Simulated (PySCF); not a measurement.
# Computed properties of C₂HF₄, SMILES F[C](F)C(F)F

C2HF4, SMILES [C](F)(F)C(F)F (connectivity only; charge and spin as stated), charge +1, multiplicity 1. The structure is a stationary point at B3LYP-D3(BJ)/def2-SVP. The spin state was assumed, not searched. The isomer is the one that the SMILES or the coordinates give; other isomers of the formula were not compared. Other conformers were not sampled. All values are computed for the isolated molecule unless a solvent is named; none is compared with measurement here.

**Structure.** The optimised structure has Cs symmetry. All 15 harmonic modes at B3LYP-D3(BJ)/def2-SVP (PySCF) are real, so it is a minimum. With heavy atoms numbered as in [F:1][C:2]([F:3])[CH:4]([F:5])[F:6], the shortest bond between them is F1–C2 at 1.238 Å and the longest C2–C4 at 1.558 Å.

**Vibrations.** The strongest infrared lines (harmonic, unscaled, degenerate partners summed) lie at 1640 cm⁻¹ (352 km/mol, C 73 %, F 27 %), 1237 cm⁻¹ (134 km/mol, H 36 %, C 34 %, F 30 %), 1509 cm⁻¹ (129 km/mol, C 67 %, F 30 %). The softest mode is at 33 cm⁻¹ and the zero-point energy is 21.3 kcal/mol.

**Electronic structure.** PBE0/def2-TZVP (PySCF) places the frontier levels at -17.10 and -10.75 eV, a gap of 6.35 eV and a mean polarisability of 24.3 bohr³. PBE/def2-TZVP (PySCF) at the same geometry gives -15.15 and -11.85 eV, so its gap is 3.05 eV narrower. An orbital gap is neither the optical nor the fundamental gap.

**Excitations.** TDA-B3LYP/def2-SVPD (PySCF) has S1 at 4.57 eV (271 nm, f = 0.016, weak); the most intense of the 10 singlets computed lies at 10.18 eV (f = 0.12). T1 (TDA) is at 3.85 eV, 0.72 eV under S1. TDA-PBE/def2-SVPD (PySCF) puts S1 at 3.57 eV. No vertical singlet excitation falls in the visible range (under 3.1 eV).

**NMR.** GIAO shifts at PBE0/pcSseg-1 (PySCF) (non-relativistic, atoms alike by connectivity averaged): ¹³C from 116.2 to 216.3 ppm against TMS; ¹H at 7.5 ppm against TMS; ¹⁹F from -140.7 to 143.0 ppm against CFCl3.

**Solvation.** SMD-B3LYP/6-31G* (PySCF) gives -69.5 kcal/mol in water, -64.9 kcal/mol in 1-octanol, -54.9 kcal/mol in diethylether (1 M in both phases, gas-phase geometry); of these solvents water holds the molecule best.
